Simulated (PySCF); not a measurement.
Gas-phase reaction: ethylsilane + C₂H₄ ⇌ vinylsilane + 2 CH₃

Method: PySCF energies (xtb for GFN2) plus ideal-gas RRHO corrections (1 bar). † marks an energy on the PBE0/def2-TZVP geometry and frequencies; other levels use their own. 6-31G* has spherical d functions here. Open shells (unrestricted): CH₃ (multiplicity 2); the rest are closed-shell singlets. GFN2 has no spin-polarisation term. The harmonic model lacks anharmonicity and excited electronic states, which grow with temperature; levels with a mode under 35 cm⁻¹ are left out. Internal rotation in ethylsilane, vinylsilane is treated as a harmonic vibration of one conformer, which makes the entropy rough.

ΔH° and ΔS° at 298 K: GFN2-xTB 510 kJ, 164 J/K; HF/6-31G* 239 kJ, 165 J/K; HF/def2-TZVP† 232 kJ, 159 J/K; M06-2X/def2-TZVP† 372 kJ, 159 J/K.

Question: With the heat capacities included, give log10 K (1 bar) at 500, 800, 1000, 1200, 1600 K from GFN2-xTB, HF/6-31G*, HF/def2-TZVP†, M06-2X/def2-TZVP†.

Answer: 
```csv
T (K),GFN2-xTB,HF/6-31G*,HF/def2-TZVP†,M06-2X/def2-TZVP†
500,-44.5,-16.2,-15.8,-30.5
800,-24.3,-6.5,-6.5,-15.7
1000,-17.6,-3.3,-3.4,-10.8
1200,-13.1,-1.2,-1.4,-7.5
1600,-7.6,1.5,1.1,-3.4
```
